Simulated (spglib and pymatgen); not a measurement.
Nd2SiO5 in P2₁/c

```cif
data_Nd8O20Si4
_chemical_formula_sum 'Nd8 Si4 O20'
_space_group_name_H-M_alt 'P21/c'
_space_group_IT_number 14
_space_group_name_Hall '-P 2ybc'
_cell_length_a 9.25035
_cell_length_b 7.32471
_cell_length_c 6.88245
_cell_angle_alpha 90.000
_cell_angle_beta 108.298
_cell_angle_gamma 90.000
loop_
_space_group_symop_operation_xyz
  'x, y, z'
  '-x, -y, -z'
  '-x, y+1/2, -z+1/2'
  'x, -y+1/2, z+1/2'
loop_
_atom_site_label
_atom_site_type_symbol
_atom_site_symmetry_multiplicity
_atom_site_Wyckoff_symbol
_atom_site_fract_x
_atom_site_fract_y
_atom_site_fract_z
_atom_site_occupancy
Nd1 Nd 4 e 0.02070 0.62460 0.23410 1
Nd2 Nd 4 e 0.38990 0.65280 0.09250 1
Si1 Si 4 e 0.29850 0.08130 0.04350 1
O1 O 4 e 0.70550 0.07090 0.13470 1
O2 O 4 e 0.11820 0.36540 0.49410 1
O3 O 4 e 0.88360 0.37700 0.04690 1
O4 O 4 e 0.40780 0.25390 0.05680 1
O5 O 4 e 0.63400 0.46090 0.24780 1
```

Task: Decompose the zone-centre vibrations into irreducible representations and say which are IR or Raman active.

Result: Point group 2/m, 32 atoms in the primitive cell, 96 modes. Γ = 24Ag + 24Bg + 24Au + 24Bu. Acoustic: Au + 2Bu. IR active: 23Au + 22Bu. Raman active: 24Ag + 24Bg. Silent: none. (Labels as in phonopy's character tables, standard setting.)

Structure: Materials Project mp-560132, relaxed with DFT. Analysis: spglib and pymatgen, 0.01 Å.
